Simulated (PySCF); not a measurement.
Gas-phase reaction: 2 WOCl4 → WCl6 + WO2Cl2

Energies from PySCF (xtb for GFN2), thermal terms from the rigid-rotor harmonic-oscillator model, ideal gas at 1 bar. † marks an energy on the PBE0/def2-TZVP geometry and frequencies; other levels use their own. MP2 freezes the core. All species are closed-shell singlets. B3LYP is the form with VWN-RPA correlation. W: scalar-relativistic def2 core potential, no spin-orbit coupling. MP2 isn't extrapolated to the basis-set limit; its ΔH°(298 K) is 72.6 kJ in def2-SVP and 87.6 kJ in def2-TZVPP. The harmonic model lacks anharmonicity and excited electronic states, which grow with temperature; levels with a mode under 35 cm⁻¹ are left out. Soft modes under 120 cm⁻¹ make the harmonic entropy rough for WOCl4, WCl6, WO2Cl2.

```
level               ΔE electronic, kJ  ΔH°(298 K), kJ  ΔS°(298 K), J/K  ΔG°(800 K), kJ
------------------  -----------------  --------------  ---------------  --------------
B3LYP/def2-TZVP†                   77              77              -14              88
BLYP/def2-TZVP†                    65              64              -14              76
GFN2-xTB                           71              71              -17              84
MP2/def2-SVP†                      73              73              -14              84
PBE/def2-SVP                       62              61              -17              74
PBE/def2-TZVP†                     65              65              -14              76
PBE0/def2-QZVP†                    82              81              -14              93
r2SCAN/def2-TZVP†                  70              70              -14              81
ωB97M-V/def2-TZVP†                 93              92              -14             103
ωB97X-V/def2-TZVP†                 98              97              -14             109
```
ΔH° is lowest at PBE/def2-SVP and highest at ωB97X-V/def2-TZVP†. No reference value is set beside these.
